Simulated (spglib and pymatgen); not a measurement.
```yaml
crystal:
  lattice:
    - [10.19147, 0.00000, 0.00000]
    - [-5.09574, 8.82607, 0.00000]
    - [0.00000, 0.00000, 5.75022]
  atoms:
    - { symbol: Na, position: [0.00000, 0.00000, 0.52080] }
    - { symbol: Na, position: [0.00000, 0.00000, 0.02080] }
    - { symbol: Sm, position: [0.76472, 0.63910, 0.25133] }
    - { symbol: Sm, position: [0.12562, 0.76472, 0.75133] }
    - { symbol: Sm, position: [0.36090, 0.12562, 0.25133] }
    - { symbol: Sm, position: [0.23528, 0.36090, 0.75133] }
    - { symbol: Sm, position: [0.87438, 0.23528, 0.25133] }
    - { symbol: Sm, position: [0.63910, 0.87438, 0.75133] }
    - { symbol: Si, position: [0.33333, 0.66667, 0.16306] }
    - { symbol: Si, position: [0.66667, 0.33333, 0.66306] }
    - { symbol: S, position: [0.83046, 0.74025, 0.77241] }
    - { symbol: S, position: [0.09021, 0.83046, 0.27241] }
    - { symbol: S, position: [0.25975, 0.09021, 0.77241] }
    - { symbol: S, position: [0.16954, 0.25975, 0.27241] }
    - { symbol: S, position: [0.90979, 0.16954, 0.77241] }
    - { symbol: S, position: [0.74025, 0.90979, 0.27241] }
    - { symbol: S, position: [0.40945, 0.88713, 0.01528] }
    - { symbol: S, position: [0.52232, 0.40945, 0.51528] }
    - { symbol: S, position: [0.11287, 0.52232, 0.01528] }
    - { symbol: S, position: [0.59055, 0.11287, 0.51528] }
    - { symbol: S, position: [0.47768, 0.59055, 0.01528] }
    - { symbol: S, position: [0.88713, 0.47768, 0.51528] }
    - { symbol: S, position: [0.66667, 0.33333, 0.03089] }
    - { symbol: S, position: [0.33333, 0.66667, 0.53089] }
```

**Question.** Compute the reciprocal basis b1, b2, b3 (a_i·b_j = 2π δ_ij).

**Answer.** rows in 1/Å:
```
0.6165  0.3559  0.0000
0.0000  0.7119  0.0000
0.0000  0.0000  1.0927
```

Zone volume 0.4796 Å⁻³.

**Question.** How many irreducible k-points remain of a Γ-centred 3×3×4 mesh, with time reversal?

**Answer.** 9 of 36.

The structure is the DFT-relaxed one (GGA, GGA+U or r2SCAN) of Materials Project entry mp-12485. By spglib and pymatgen, symprec 0.01 Å.
